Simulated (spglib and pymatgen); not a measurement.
Simulated powder pattern, Co Kα, λ = 1.79026 Å (kinematic, ideal powder, no thermal factors, no anomalous dispersion; the 14 strongest lines at most, above 1 %, up to 2θ = 90°):

| 2θ (°) | I/Imax (%) |
|---|---|
| 24.26 | 47 |
| 27.87 | 51 |
| 27.93 | 100 |
| 33.71 | 53 |
| 33.78 | 53 |
| 33.79 | 53 |
| 35.39 | 58 |
| 35.41 | 57 |
| 35.42 | 57 |
| 40.99 | 37 |
| 49.08 | 63 |
| 49.10 | 63 |
| 49.19 | 63 |
| 49.69 | 21 |

### Question
To which candidate does the pattern belong?
A. Dy4(Al8Pt3)3, P-1 (No. 2), a = 7.4809 Å, b = 7.4824 Å, c = 13.0897 Å, α = 79.07°, β = 84.55°, γ = 60.12°
B. Lu4(Al8Pt3)3, P-1 (No. 2), a = 7.4539 Å, b = 7.4564 Å, c = 13.0182 Å, α = 79.07°, β = 84.54°, γ = 60.12°
C. LuAlFe, Amm2 (No. 38), a = 8.4607 Å, b = 5.3004 Å, c = 9.2132 Å, α = β = γ = 90.00°
D. LuPtF7, P2₁/c (No. 14), a = 8.5757 Å, b = 5.3512 Å, c = 11.6660 Å, α = γ = 90.00°, β = 117.21°

### Answer
B, Lu4(Al8Pt3)3, P-1 (No. 2), a = 7.4539 Å, b = 7.4564 Å, c = 13.0182 Å, α = 79.07°, β = 84.54°, γ = 60.12°

Other candidates: Dy4(Al8Pt3)3, DFT-relaxed, Materials Project mp-1212875; LuPtF7, DFT-relaxed, Materials Project mp-1211006; LuAlFe, DFT-relaxed, Materials Project mp-1222387.

Structure: Materials Project mp-1210587, relaxed with DFT. (spglib and pymatgen; tolerance 0.01 Å.)
